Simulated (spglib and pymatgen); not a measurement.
Gd2Se2O: one structure

```xyz
20
Lattice="16.1993 0.0000 0.0000 0.0000 3.9646 0.0000 0.0000 0.0000 7.0734" Properties=species:S:1:pos:R:3 pbc="T T T"
Gd     0.6240     0.9911     4.9386
Gd    15.5753     2.9734     2.1348
Gd     7.4757     2.9734     1.4019
Gd     8.7237     0.9911     5.6715
Gd    13.5869     2.9734     5.2421
Gd     2.6125     0.9911     1.8313
Gd    10.7121     0.9911     1.7054
Gd     5.4872     2.9734     5.3680
Se     2.9173     2.9734     3.8958
Se    13.2820     0.9911     3.1776
Se     5.1823     0.9911     0.3591
Se    11.0170     2.9734     6.7143
Se     9.7050     2.9734     3.4566
Se     6.4943     0.9911     3.6168
Se    14.5940     0.9911     6.9933
Se     1.6054     2.9734     0.0801
O      8.5946     0.9911     0.9040
O      7.6048     2.9734     6.1694
O     15.7044     2.9734     4.4407
O      0.4949     0.9911     2.6327
```

### Question
Find the space group, the conventional cell and the occupied Wyckoff positions.

### Answer
Orthorhombic, point group mmm, Pearson symbol oP20; the primitive cell holds 20 atoms. Sites, in one of the equivalent choices of origin:

Space group Pnma (No. 62); a = 16.1993 Å, b = 3.9646 Å, c = 7.0734 Å, α = β = γ = 90.00°

```
atom  site  symmetry       x       y       z
----  ----  --------  ------  ------  ------
Gd      4c       .m.  0.0385  0.2500  0.6982
Gd      4c       .m.  0.1613  0.2500  0.2589
Se      4c       .m.  0.3199  0.2500  0.0508
Se      4c       .m.  0.0991  0.7500  0.0113
O       4c       .m.  0.0305  0.2500  0.3722
```

Structure: Materials Project mp-669388, relaxed with DFT. By spglib and pymatgen, symprec 0.01 Å.
